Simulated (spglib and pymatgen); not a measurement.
Simulated powder pattern, Cu Kα, λ = 1.54184 Å (kinematic, ideal powder, no thermal factors, no anomalous dispersion; the 14 strongest lines at most, above 1 %, up to 2θ = 90°):

| 2θ (°) | I/Imax (%) |
|---|---|
| 19.49 | 8.8 |
| 27.71 | 100 |
| 34.10 | 1.1 |
| 39.58 | 38 |
| 44.49 | 3.4 |
| 49.00 | 40 |
| 57.22 | 23 |
| 61.05 | 1.4 |
| 64.74 | 18 |
| 71.82 | 7.4 |
| 78.61 | 21 |
| 85.25 | 3.4 |

Which structure gives this pattern?
A. Rb2CrAgF6, Fm-3m (No. 225), a = b = c = 8.7782 Å, α = β = γ = 90.00°
B. KRb2InF6, Fm-3m (No. 225), a = b = c = 9.2968 Å, α = β = γ = 90.00°
C. Rb2InAgF6, Fm-3m (No. 225), a = b = c = 9.1070 Å, α = β = γ = 90.00°
D. Rb2LiInF6, Fm-3m (No. 225), a = b = c = 8.5691 Å, α = β = γ = 90.00°

C, Rb2InAgF6, Fm-3m (No. 225), a = b = c = 9.1070 Å, α = β = γ = 90.00°

Other candidates: Rb2CrAgF6, DFT-relaxed, Materials Project mp-1110610; Rb2LiInF6, DFT-relaxed, Materials Project mp-1113733; KRb2InF6, DFT-relaxed, Materials Project mp-1078205.

Structure: Materials Project mp-1110608, relaxed with DFT. By spglib and pymatgen, symprec 0.01 Å.
